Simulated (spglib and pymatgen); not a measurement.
Space group P6₃mc (No. 186); a = 9.8083 Å, b = 9.8083 Å, c = 7.7173 Å, α = 90.00°, β = 90.00°, γ = 120.00°

| atom | site | symmetry | x | y | z |
|---|---|---|---|---|---|
| K | 6c | .m. | 0.5293 | 0.0587 | 0.3664 |
| K | 6c | .m. | 0.2932 | 0.1466 | 0.0424 |
| Co | 2b | 3m. | 0.3333 | 0.6667 | 0.2527 |
| S | 6c | .m. | 0.2004 | 0.4008 | 0.1561 |
| S | 2b | 3m. | 0.6667 | 0.3333 | 0.0595 |

Task: Which reflections appear in the electron diffraction pattern down [111]?

Result: one of each Friedel pair, out to 0.47 1/Å (kinematic intensities, thin crystal, no double diffraction; above 0.5 % of the strongest):

```
hkl      g (1/Å)  d (Å)  I (%)
-------  -------  -----  -----
1 -1 0     0.118  8.494     18
1 0 -1     0.175  5.712    6.8
0 1 -1     0.175  5.712    6.8
2 -2 0     0.235  4.247    5.8
1 1 -2     0.330  3.033    4.2
3 -2 -1    0.337  2.964     45
2 -3 1     0.337  2.964     45
2 0 -2     0.350  2.856    100
0 2 -2     0.350  2.856    100
3 -3 0     0.353  2.831     11
3 -1 -2    0.405  2.468     12
1 -3 2     0.405  2.468     12
4 -3 -1    0.444  2.253    1.2
3 -4 1     0.444  2.253    1.2
4 -4 0     0.471  2.124    1.8
```

Structure: Materials Project mp-14794, relaxed with DFT. Worked out with spglib and pymatgen to 0.01 Å.
